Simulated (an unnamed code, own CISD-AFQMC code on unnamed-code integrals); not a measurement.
C2HS, SMILES `C#C[S+]` (lower triplet) (charge 1, multiplicity 3). The linear singlet lies higher and needs more than one determinant, so no gap is given.

Cartesian coordinates (Å):
SMILES: [S+]C#C
```xyz
4

C     -0.7440     0.0048    -0.0864
C      0.5021    -0.0033     0.0585
S      2.0538    -0.0125     0.2355
H     -1.8120     0.0110    -0.2077
```
Charge +1, spin multiplicity 3.

Frozen-core correlation energies in cc-pVDZ at a geometry from B3LYP-D3(BJ)/def2-TZVP, on an HF energy of -473.48009 Ha (<S^2> = 2.33). Wave-function levels are from the unnamed code, the walk from an own CISD-AFQMC code on the unnamed code integrals (time step 0.005/Ha, trial state from CCSD amplitudes, largest double 0.07).

```
level     correlation energy (mHa)
--------  ------------------------
MP2                         -303.5
CCSD                        -348.2
CCSD(T)                     -363.8
CCSDT(Q)                    -367.4
```

**Question.** What correlation energy does phaseless AFQMC give, and where does it lie among these levels?

**Answer.** -366.0 ± 0.4 mHa (one standard error). AFQMC minus each level: MP2 -62.5 mHa, CCSD -17.8 mHa, CCSD(T) -2.2 mHa, CCSDT(Q) +1.4 mHa. The trial state is poor here (a large double or spin contamination), so the constraint can bias the walk beyond its error bar.
